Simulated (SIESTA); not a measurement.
SIESTA 5.4.2, DFT, PBE, numerical atomic orbitals DZP, PseudoDojo PBE standard norm-conserving (rewritten from UPF to PSML): MnI2, atoms displaced (from the phase in space group 164, mp-28013), 3 atoms, spin-polarised from a ferromagnetic start (5 μB on Mn). Basis and mesh were picked for this test and aren't claimed converged.

```
Item                                                     Value
----------------------------  --------------------------------
cell                          4.17, 4.17, 7.15 Å; 90, 90, 120°
distance to the nearest atom                    2.87 to 2.91 Å
task                                                       scf
k mesh                                                   4×4×2
PAO.BasisSize                                              DZP
PAO.EnergyShift                                        0.01 Ry
MeshCutoff                                              300 Ry
ElectronicTemperature                                    300 K
MaxSCFIterations                                           200
SCF.DM.Tolerance                                        0.0001
Spin                                                 polarized
Diag.ParallelOverK                                        true
SolutionMethod                                diagon (default)
Diag.Algorithm                    Divide-and-Conquer (default)
SCF.H.Tolerance                             0.001 eV (default)
k-points (for each spin)                                    23
basis orbitals                                              45
electrons                                                   29
real-space mesh                                       40×40×80
```

Settings of this run: SCF.Mixer.Method = linear, SCF.Mixer.Weight = 0.25, SCF.Mixer.History = 6, SCF.Mix.Spin = all, SCF.Mix.First = true, SCF.Mix = Hamiltonian; 2 ranks.

```
iteration  FreeEng (eV)     dDmax  dHmax (eV)
---------  ------------  --------  ----------
1          -3662.392198  0.713101   14.784763
2          -3665.491217  0.230327    3.222606
3          -3665.637244  0.053395    0.923375
4          -3665.656281  0.016365    0.406943
5          -3665.660243  0.006382    0.207650
6          -3665.661369  0.003118    0.114307
7          -3665.661803  0.002118    0.066957
8          -3665.662007  0.001429    0.047071
9          -3665.662113  0.000961    0.033333
10         -3665.662172  0.000647    0.023748
11         -3665.662205  0.000437    0.017052
12         -3665.662225  0.000296    0.013034
13         -3665.662237  0.000224    0.010722
14         -3665.662244  0.000176    0.008721
15         -3665.662249  0.000139    0.007038
16         -3665.662251  0.000111    0.005647
17         -3665.662253  0.000089    0.004511
18         -3665.662254  0.000072    0.003592
19         -3665.662255  0.000058    0.002853
20         -3665.662255  0.000047    0.002261
21         -3665.662256  0.000038    0.001790
22         -3665.662256  0.000031    0.001415
23         -3665.662256  0.000025    0.001118
24         -3665.662256  0.000020    0.000882
```

It converged after 24 SCF iterations.

Task: The cycle is slow. Which setting should be changed?

Result: This is not unique; one that fits is SCF.Mixer.Method = Broyden (11 SCF iterations), all else kept. The first change moves the result by: energy equal as printed, forces (largest component) 0.037 meV/Å, pressure under 0.001 GPa, site moments under 0.001 μB. Counts are of single runs.
